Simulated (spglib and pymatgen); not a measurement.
## La3Ge6(Pd2Pt)2 structure problem

A powder of La3Ge6(Pd2Pt)2 is tetragonal.

Simulated powder pattern, Cu Kα, λ = 1.54184 Å (kinematic, ideal powder, no thermal factors, no anomalous dispersion; the 18 strongest lines at most, above 1 %, up to 2θ = 90°):

```csv
2θ (°),I/Imax (%)
2.99,7.9
26.83,11
28.01,29
29.47,17
33.51,100
33.79,96
40.02,98
46.64,35
50.60,27
53.35,52
57.88,33
63.81,17
66.39,24
68.56,24
68.74,12
77.39,15
82.62,15
86.37,11
```

Task: What lattice and cell parameters give these lines?

Result: Centring P, a = 4.5058 Å, b = 4.5058 Å, c = 29.5308 Å, α = 90.00°, β = 90.00°, γ = 90.00°. Lines: 2.99° (001), 26.83° (106), 28.01° (110), 29.47° (113), 33.51° (116), 33.79° (109), 40.02° (200), 46.64° (1 1 12), 50.60° (1 0 15), 53.35° (219), 57.88° (220), 63.81° (1 1 18), 66.39° (2 1 15), 68.56° (316), 68.74° (309), 77.39° (3 1 12), 82.62° (329), 86.37° (400). The structure behind the pattern has space group P4mm (No. 99); the lines alone need not fix it.

Structure: Materials Project mp-1224919, relaxed with DFT. (spglib and pymatgen; tolerance 0.01 Å.)
